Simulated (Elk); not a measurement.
Input and output of a self-consistent single point for RbCl (I4mm, 2 atoms in the cell) (Elk).

Computed with Elk 10.2.4 with PBE, all-electron FP-LAPW, Elk's shipped species files, LAPW+lo basis.

The change in words: lattice scaled by 0.98; gmaxvr: 16 1/bohr → 12.5 1/bohr. Reference geometry:
```xyz
2
Lattice="0.0000 3.2736 3.2736 3.2736 0.0000 3.2736 3.2736 3.2736 0.0000" Properties=species:S:1:pos:R:3 pbc="T T T"
Rb     0.0000     0.0000     0.0500
Cl     3.2736     3.2736     3.2736
```

Reference input (self-consistent single point, DFT, PBE, all-electron FP-LAPW, Elk's shipped species files, LAPW+lo basis): xctype = 20; rgkmax = 7.5; stype = 3; swidth = 0.000367493 Ha; ngridk = 3 3 3; gmaxvr = 16 1/bohr; nxoapwlo = 1. This run's input differs from it in these lines:

```diff
@@ -10,3 +10,3 @@
 gmaxvr
-  16.0
+  12.5
 
@@ -25,5 +25,5 @@
 avec
-    0.0000000000    3.2735500000    3.2735500000
-    3.2735500000    0.0000000000    3.2735500000
-    3.2735500000    3.2735500000    0.0000000000
+    0.0000000000    3.2080790000    3.2080790000
+    3.2080790000    0.0000000000    3.2080790000
+    3.2080790000    3.2080790000    0.0000000000
```

The program printed (abridged):

```
│ Self-consistent loop started │
│ Loop number : 1 │
 total energy                :     -3449.00764819
│ Loop number : 2 │
 total energy                :     -3448.95760986
RMS change in Kohn-Sham potential (target) :   0.3274923822     (  0.1000000000E-05)
Absolute change in total energy (target)   :   0.5003832656E-01 (  0.1000000000E-03)
│ Loop number : 3 │
 total energy                :     -3448.24479889
RMS change in Kohn-Sham potential (target) :   0.2857660630     (  0.1000000000E-05)
Absolute change in total energy (target)   :   0.7253205556     (  0.1000000000E-03)
│ Loop number : 4 │
   [... lines left out ...]
Absolute change in total energy (target)   :   0.5632457332E-03 (  0.1000000000E-03)
│ Loop number : 13 │
 total energy                :     -3443.23417144
RMS change in Kohn-Sham potential (target) :   0.4233987864E-06 (  0.1000000000E-05)
Absolute change in total energy (target)   :   0.1458040133E-03 (  0.1000000000E-03)
│ Loop number : 14 │
 total energy                :     -3443.23415192
RMS change in Kohn-Sham potential (target) :   0.1084353173E-06 (  0.1000000000E-05)
Absolute change in total energy (target)   :   0.5596923074E-04 (  0.1000000000E-03)
Convergence targets achieved

│ Loop number : 15 │

Energies :
 Fermi                       :     0.656246588519E-02
 total energy                :     -3443.23414675

Density of states at Fermi energy :   0.2720903336E-06
 (states/Hartree/unit cell)

Estimated indirect band gap :   0.1918842513
 from k-point      1 to k-point      1
Estimated direct band gap   :   0.1918842513
 at k-point      1

Charges :
 core                        :    38.00000000
 valence                     :    16.00000000
 interstitial                :    2.892371341
 muffin-tins (core leakage)
  species :    1 (Rb)
   atom    1                 :    35.42239983     (  0.9347053443E-04)
  species :    2 (Cl)
   atom    1                 :    15.68522883     (  0.1541032399E-04)
 total in muffin-tins        :    51.10762866
 total calculated charge     :    54.00138302
 total charge                :    54.00000000
 error                       :   0.1383018407E-02

│ Self-consistent loop stopped │
```

The run converged in 15 iterations. The count includes the last loop, which Elk runs after its targets are met. Against the reference run the free energy goes up by 24.1 meV/atom and the gap on the mesh goes from 5.018 to 5.221 eV.

The starting cell has typed, rounded lattice constants, without a prior relaxation at this level. Its lattice was rescaled by up to half a per cent. One atom was moved a little off its site on purpose. For this run, on top of that: lattice scaled by 0.98. Values depend on the basis (sphere radii, cutoffs, local orbitals), which need not be converged.
